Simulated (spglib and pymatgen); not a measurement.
Simulated powder pattern, Fe Kα, λ = 1.93735 Å (kinematic, ideal powder, no thermal factors, no anomalous dispersion; the 14 strongest lines at most, above 1 %, up to 2θ = 90°):

| 2θ (°) | I/Imax (%) |
|---|---|
| 27.04 | 23 |
| 33.19 | 9.7 |
| 40.89 | 49 |
| 42.53 | 48 |
| 42.65 | 100 |
| 44.00 | 14 |
| 48.49 | 51 |
| 50.33 | 19 |
| 69.68 | 11 |
| 71.33 | 17 |
| 72.32 | 11 |
| 73.61 | 21 |
| 86.34 | 13 |
| 87.68 | 10 |

Which structure gives this pattern?
(A) Tl(ZnSb)2, I4cm (No. 108), a = b = 8.5243 Å, c = 7.4891 Å, α = β = γ = 90.00°
(B) Eu2ZnSb2, P-6m2 (No. 187), a = b = 4.6752 Å, c = 8.1336 Å, α = β = 90.00°, γ = 120.00°
(C) Zn2SbN3, Cmc2₁ (No. 36), a = 9.9971 Å, b = 5.7539 Å, c = 5.4059 Å, α = β = γ = 90.00°
(D) Zn3SbN3, Cm (No. 8), a = 6.7878 Å, b = 6.5665 Å, c = 5.5766 Å, α = γ = 90.00°, β = 125.21°

D, Zn3SbN3, Cm (No. 8), a = 6.7878 Å, b = 6.5665 Å, c = 5.5766 Å, α = γ = 90.00°, β = 125.21°

Other candidates: Tl(ZnSb)2, DFT-relaxed, Materials Project mp-29740; Eu2ZnSb2, DFT-relaxed, Materials Project mp-1225256; Zn2SbN3, DFT-relaxed, Materials Project mp-1029334.

Coordinates from mp-1271278 of the Materials Project (computed, not measured). Analysis: spglib and pymatgen, 0.01 Å.
